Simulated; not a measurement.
Eight cases of atomisation energy of first-row species (electronic energies, kJ/mol), geometries: B3LYP-D3(BJ)/def2-TZVP. Functionals by the program in def2-TZVPD; columns hold the difference against the high level (AFQMC by cisd_afqmc): A = CCSD(T)/CBS(cc-pVQZ,cc-pV5Z) + [CCSDT(Q) - CCSD(T)]/cc-pV5Z + [FCI - CCSDT(Q)]/cc-pVDZ; B = CCSD(T)/CBS(cc-pVQZ,cc-pV5Z) + [CCSDT(Q) - CCSD(T)]/cc-pVQZ + [CCSDTQ - CCSDT(Q)]/cc-pVDZ + core + X2C; C = CCSD(T)/CBS(cc-pVTZ,cc-pVQZ) + [CCSDT(Q) - CCSD(T)]/cc-pVDZ + core + X2C; D = CCSD(T)/CBS(def2-TZVPP,def2-QZVPP) + [CCSDT(Q) - CCSD(T)]/def2-QZVPP + [FCI - CCSDT(Q)]/def2-SVP. The cases were drawn at random from those of this class that have a high level and all functionals, leaving out states under which another spin lies or may lie. Left out are anions, K, Ca, elements past Kr, ionisation of Li, Na and Mg, pi-pi* triplets of linear molecules and other triplets made from a closed-shell parent. Runs that doubt their state, and full CI more than 15 mEh from coupled cluster, are set aside; a case stays where another high level and all functionals remain. AFQMC serves as high level only in triple zeta or larger, with a steady walk, a bar under 0.8 kcal/mol and agreement with other high levels or trials where they ran; where none ran, an unstable determinant or (outside 3d species) a high T1 diagnostic also bars it, so strongly correlated cases are thinned. No case was kept or dropped by the size of a functional's miss. Each difference is the functional minus the high level; affinities count positive where energy is released, gaps as the second state minus the first. Radicals and triplets start from unrestricted determinants; spin-orbit coupling is neglected. Cores are frozen in correlated methods. Rows without X2C or -DK are non-relativistic. CBS(X,Y): correlation extrapolated as X^-3, Hartree-Fock from the larger set (Q,5: extrapolated as (X+1)exp(-9√X)). A bracket is a step between two methods taken in the basis named. The functionals are non-relativistic, so their misses hold any scalar relativity. '+ core + X2C': CCSD(T) terms for core correlation (cc-pwCVTZ) and scalar relativity (cc-pVTZ-DK). Full CI freezes restricted core orbitals, also for open shells; the composite that ends in it estimates full CI at the basis-set limit. For partners of very few electrons the exact lower level stands in for a higher one. The UHF reference of C2HO2 (O=[C]C=O, doublet) is spin-contaminated (<S^2> up to 0.10 over the pure value in the sets run). The UHF reference of C2H3O2 ([CH2]C(=O)O, doublet) is spin-contaminated (<S^2> up to 0.06 over the pure value in the sets run). The UHF reference of HBN (B=[N], doublet) is spin-contaminated (<S^2> up to 0.03 over the pure value in the sets run). The UHF reference of B2 ([B][B], triplet) is spin-contaminated (<S^2> up to 0.91 over the pure value in the sets run).

| case | level | value | PBE | wB97M-V | r2SCAN |
|---|---|---|---|---|---|
| C2HO2 (SMILES C(=O)[C]=O, doublet) | C | 2265.9 | 165.2 | 13.8 | 45.6 |
| LiOH (SMILES [OH][Li]) | D | 887.4 | -0.8 | -2.6 | -21.7 |
| C4H5N (SMILES C=CCC#N) | C | 4427.1 | 122.4 | -0.3 | -19.6 |
| C3H3NO (SMILES c1ocnc1) | C | 3660.1 | 167.9 | 12.2 | 11.5 |
| C2H3O2 (SMILES [CH2]C(=O)O, doublet) | C | 2922.4 | 113.1 | 0.7 | 27.8 |
| BNH (SMILES B=[N], doublet) | B | 907.0 | 57.7 | 24.2 | 17.5 |
| BN2H4F (SMILES NB(N)F) | C | 3203.8 | 67.1 | 13.8 | -14.8 |
| B2 (SMILES [B][B], triplet) | A | 278.1 | 54.6 | -24.1 | 60.0 |

Over these rows, PBE: mean +93.4, mean absolute 93.6, median absolute 90.1, largest +167.9; wB97M-V: mean +4.7, mean absolute 11.5, median absolute 13.0, largest +24.2; r2SCAN: mean +13.3, mean absolute 27.3, median absolute 20.7, largest +60.0 kJ/mol. PBE lies above in 7 and below in 1 of the eight.
